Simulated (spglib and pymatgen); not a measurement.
RbCuCl3 in Pbcn

Space group Pbcn (No. 60); a = 7.0464 Å, b = 11.8080 Å, c = 6.2272 Å, α = 90.00°, β = 90.00°, γ = 90.00°

```tsv
atom	site	symmetry	x	y	z
Rb	4c	.2.	0.0000	0.3384	0.2500
Cu	4a	-1	0.0000	0.0000	0.0000
Cl	4c	.2.	0.0000	0.1475	0.7500
Cl	8d	1	0.2422	0.0858	0.3172
```

Q: What layers does a cut along (001) meet, and what is the surface unit cell?

A: Surface mesh 7.046 Å × 11.808 Å, angle 90.0°, area 83.20 Å². The stacking repeats (up to a lateral shift) every 6.227 Å. Layers (atoms within 0.1 Å grouped), per mesh:

```
layer  height (Å)    atoms  formal charge  gap to next (Å)
-----  ----------  -------  -------------  ---------------
1            0.00      Cl2             -2             0.42
2            0.42  Cl2 Rb2              0             0.42
3            0.84      Cl2             -2             1.14
4            1.98      Cu2             +4             1.14
5            3.11      Cl2             -2             0.42
6            3.53  Cl2 Rb2              0             0.42
7            3.95      Cl2             -2             1.14
8            5.09      Cu2             +4             1.14
```

With formal charges Rb +1, Cu +2, Cl -1: the layers are charged, but a repeat unit that starts at layer 7 has no dipole, Tasker type II (non-polar for that cut).

Structure: Materials Project mp-23055, relaxed with DFT. Worked out with spglib and pymatgen to 0.01 Å.
